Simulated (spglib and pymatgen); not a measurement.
```
CELL_PARAMETERS angstrom
      2.06241    -7.63649     0.00000
      2.06241     7.63649     0.00000
      0.00000     0.00000     6.57904
ATOMIC_POSITIONS crystal
  Dy 0.38173 0.61827 0.25000
  Dy 0.61827 0.38173 0.75000
  Ga 0.00000 0.00000 0.50000
  Ga 0.00000 0.00000 0.00000
  Ga 0.57230 0.42770 0.25000
  Ga 0.42770 0.57230 0.75000
  Ga 0.18641 0.81359 0.44896
  Ga 0.81359 0.18641 0.55104
  Ga 0.81359 0.18641 0.94896
  Ga 0.18641 0.81359 0.05104
  Ni 0.72462 0.27538 0.25000
  Ni 0.27538 0.72462 0.75000
```

**Question.** Compute the reciprocal basis b1, b2, b3 (a_i·b_j = 2π δ_ij).

**Answer.** rows in 1/Å:
```
 1.5233  -0.4114   0.0000
 1.5233   0.4114   0.0000
 0.0000   0.0000   0.9550
```

Zone volume 1.197 Å⁻³.

**Question.** How many irreducible k-points remain of a Γ-centred 8×8×5 mesh, with time reversal?

**Answer.** 63 of 320.

The structure is the DFT-relaxed one (GGA, GGA+U or r2SCAN) of Materials Project entry mp-1101844. Analysis: spglib and pymatgen, 0.01 Å.
